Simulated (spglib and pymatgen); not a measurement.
## Ca2AlH8S2Cl(O6F)2 structure problem

This cell was written in a non-standard basis with a shifted origin.

```xyz
28
Lattice="-6.9627 0.0000 0.0000 10.4440 -3.4813 -6.6104 0.0000 0.0000 13.2207" Properties=species:S:1:pos:R:3 pbc="T T T"
Al    -0.3133    -1.4675    -2.1703
Ca    -0.3133    -1.4675     1.8277
Ca    -0.3133    -1.4675     7.0525
Cl    -0.3133    -1.4675     4.4401
F     -0.3133    -1.4675    -0.3960
F     -0.3133    -1.4675     9.2763
H      2.0380    -2.1443    -1.3585
H     -4.4714    -0.3374     5.2519
H     -4.4714    -0.3374     3.6284
H      2.0380    -2.1443    -2.9820
H      3.8448    -2.5975     3.6284
H     -2.6646    -0.7907    -1.3585
H     -2.6646    -0.7907    10.2387
H      3.8448    -2.5975     5.2519
O      3.4730    -3.0341     4.4401
O      1.6015    -1.7725    -2.1703
O      2.7266    -2.5927    -4.6015
O     -3.3532    -0.3423     8.6192
O      4.2932    -1.9089     6.8714
O      2.0429    -1.0261     6.8714
O      4.2932    -1.9089     2.0088
O      2.0429    -1.0261     2.0088
O      2.7266    -2.5927     0.2610
O      6.3444    -3.3822    -2.1703
O     -2.2280    -1.1625    -2.1703
O     -3.3532    -0.3423     0.2610
S      3.1681    -1.4675     7.7453
S      3.1681    -1.4675     1.1349
```

Task: Reduce this cell to its standard setting and name the space group.

Result: Tetragonal, point group 4/m, Pearson symbol tI56; the primitive cell holds 28 atoms. Sites, in one of the equivalent choices of origin:

Space group I4/m (No. 87); a = b = 6.9627 Å, c = 13.2207 Å, α = β = γ = 90.00°

```csv
atom,site,symmetry,x,y,z
Ca,4e,4..,0.0000,0.0000,0.3024
Al,2a,4/m..,0.0000,0.0000,0.0000
H,16i,1,0.0972,0.3377,0.0614
S,4d,-4..,0.0000,0.5000,0.2500
Cl,2b,4/m..,0.0000,0.0000,0.5000
O,16i,1,0.3384,0.0634,0.3161
O,8h,m..,0.0438,0.2750,0.0000
F,4e,4..,0.0000,0.0000,0.1342
```

The structure is the DFT-relaxed one (GGA, GGA+U or r2SCAN) of Materials Project entry mp-643446. (spglib and pymatgen; tolerance 0.01 Å.)
